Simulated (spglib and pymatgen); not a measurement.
Simulated powder pattern, Fe Kα, λ = 1.93735 Å (kinematic, ideal powder, no thermal factors, no anomalous dispersion; the 14 strongest lines at most, above 1 %, up to 2θ = 90°):

| 2θ (°) | I/Imax (%) |
|---|---|
| 24.90 | 100 |
| 24.95 | 44 |
| 24.98 | 30 |
| 32.32 | 52 |
| 32.33 | 46 |
| 32.34 | 47 |
| 32.36 | 47 |
| 32.38 | 51 |
| 32.41 | 52 |
| 38.45 | 87 |
| 38.48 | 41 |
| 51.08 | 23 |
| 51.09 | 23 |
| 51.20 | 32 |

**Question.** Pick the candidate that matches the pattern.
(A) SrV4(Bi3O10)2, P-1 (No. 2), a = 7.1386 Å, b = 7.9534 Å, c = 9.2927 Å, α = 106.43°, β = 94.34°, γ = 112.20°
(B) V3Bi(PbO4)3, Cc (No. 9), a = 11.0035 Å, b = 15.5700 Å, c = 9.5027 Å, α = γ = 90.00°, β = 125.30°
(C) MgVBiO5, P2₁/c (No. 14), a = 5.4016 Å, b = 11.7109 Å, c = 8.0045 Å, α = γ = 90.00°, β = 112.75°
(D) LaV2BiO8, I-4m2 (No. 119), a = b = 7.4612 Å, c = 6.5668 Å, α = β = γ = 90.00°

**Answer.** B, V3Bi(PbO4)3, Cc (No. 9), a = 11.0035 Å, b = 15.5700 Å, c = 9.5027 Å, α = γ = 90.00°, β = 125.30°

Other candidates: SrV4(Bi3O10)2, DFT-relaxed, Materials Project mp-553895; MgVBiO5, DFT-relaxed, Materials Project mp-561538; LaV2BiO8, DFT-relaxed, Materials Project mp-1222712.

Coordinates from mp-1216962 of the Materials Project (computed, not measured). By spglib and pymatgen, symprec 0.01 Å.
